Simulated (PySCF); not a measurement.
Gas-phase reaction: SnH3F + 4 F = SnHF3 + 2 HF

Method: PySCF energies (xtb for GFN2) plus ideal-gas RRHO corrections (1 bar). † marks an energy on the PBE0/def2-TZVP geometry and frequencies; other levels use their own. CCSD(T) freezes the core. Open shells (unrestricted): F (multiplicity 2, electronic degeneracy 6); the rest are closed-shell singlets. GFN2 has no spin-polarisation term. Spin-orbit splitting is ignored; it lowers the true energy and changes the entropy of F. B3LYP is the form with VWN-RPA correlation. Sn: scalar-relativistic def2 core potential, no spin-orbit coupling. SnH3F, SnHF3: computed as isolated molecules; such fragments, hydroxides, amides, oligomers or adducts are transient or little studied in the gas. CCSD(T) isn't extrapolated to the basis-set limit; its ΔH°(298 K) is -1327.7 kJ in def2-SVP and -1436.1 kJ in def2-TZVPP. The harmonic model lacks anharmonicity and excited electronic states, which grow with temperature; levels with a mode under 35 cm⁻¹ are left out.

ΔH° and ΔS° at 298 K: B3LYP/def2-TZVP† -1432 kJ, -247 J/K; CCSD(T)/def2-TZVPP† -1436 kJ, -247 J/K; GFN2-xTB -1212 kJ, -228 J/K; LDA/def2-TZVP† -1765 kJ, -247 J/K.

Question: With the heat capacities included, give log10 K (1 bar) at 500, 800, 1400, 2000, 2500 K from B3LYP/def2-TZVP†, CCSD(T)/def2-TZVPP†, GFN2-xTB, LDA/def2-TZVP†.

Answer: 
```tsv
T (K)	B3LYP/def2-TZVP†	CCSD(T)/def2-TZVPP†	GFN2-xTB	LDA/def2-TZVP†
500	136.6	137.1	114.7	171.5
800	80.4	80.7	67.2	102.2
1400	40.2	40.3	33.1	52.6
2000	23.9	24.0	19.3	32.6
2500	16.3	16.4	12.8	23.3
```
